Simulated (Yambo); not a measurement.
Yambo run on KYO₂ (space group R-3m, No. 166) under isotropic strain of -3 % on all lattice vectors. The wavefunctions come from this Quantum ESPRESSO step (PBEsol, PseudoDojo standard norm-conserving files, scalar-relativistic):

```
&CONTROL
  calculation = 'nscf'
  pseudo_dir = './pseudo'
  outdir = './out'
/
&SYSTEM
  ibrav = 0
  nat = 4
  ntyp = 3
  ecutwfc = 84.0
  ecutrho = 336.0
  occupations = 'fixed'
  force_symmorphic = .true.
  nbnd = 123
/
&ELECTRONS
  conv_thr = 4e-09
  diago_full_acc = .true.
  diago_thr_init = 1e-08
/
ATOMIC_SPECIES
O 15.9990 O.upf
K 39.0983 K.upf
Y 88.9058 Y.upf
CELL_PARAMETERS angstrom
  1.665940892128   0.961831422524   5.959632784667
 -1.665940892128   0.961831422524   5.959632784667
 -0.000000000000  -1.923662845048   5.959632784667
ATOMIC_POSITIONS crystal
O   0.231398710900   0.231398710900   0.231398710900
O   0.768601289100   0.768601289100   0.768601289100
K   0.000000000000   0.000000000000   0.000000000000
Y   0.500000000000   0.500000000000   0.500000000000
K_POINTS automatic
4 4 4 0 0 0
```

Yambo input:

```
rim_cut
gw0
dyson
el_el_corr
HF_and_locXC
ppa
em1d
RandQpts= 1000000
RandGvec= 1 Ry
EXXRLvcs= 84 Ry
VXCRLvcs= 336 Ry
Chimod= "HARTREE"
% BndsRnXp
 1 | 122 |
%
NGsBlkXp= 8 Ry
% LongDrXp
 1.0 | 1.0 | 1.0 |
%
PPAPntXp= 27.2114 eV
% GbndRnge
 1 | 122 |
%
GTermKind= "BG"
DysSolver= "n"
ExtendOut
% QPkrange
 1 | 1 | 16 | 17 |
 3 | 3 | 16 | 17 |
 7 | 7 | 16 | 17 |
%
```

k points by index: 1 = Γ, 3 = L, 7 = F.

Table of the .qp output:

```
#    K-point    Band    Eo [eV]    E [eV]    E-Eo [eV]    Vxc [eV]    Vnlxc [eV]    Sc|Eo [eV]    Sc|E [eV]    dSc/dw|Eo [eV]    Re(Z)    Im(Z)
#
    1    16    0.000000    -0.970130    -0.970130    -19.38514    -24.73431    4.132567    4.379036    -6.912513    0.797427    -0.001134
    1    17    5.092606    5.871213    0.778607    -10.90897    -6.169219    -3.829446    -3.961146    -4.602287    0.855335    -0.816323E-3
    3    16    -0.367628    -1.404304    -1.036677    -18.84501    -24.23651    4.094127    4.354828    -6.842315    0.799071    -0.001147
    3    17    4.943427    6.151375    1.207948    -13.28725    -7.985535    -3.870488    -4.093763    -5.029374    0.844005    -0.891420E-3
    7    16    -0.179858    -1.203568    -1.023710    -19.16805    -24.54435    4.095009    4.352599    -6.846313    0.798977    -0.001141
    7    17    3.931823    5.015109    1.083286    -11.29025    -6.243490    -3.782135    -3.963474    -4.554793    0.856614    -0.811289E-3
```
(The two width columns are left out.) Convergence of these settings isn't established.

Geometry strained from the cell relaxed with PBEsol, atoms relaxed again.

The structure is a Materials Project entry; no match was found in the copy of COD used, and its stability was not checked.
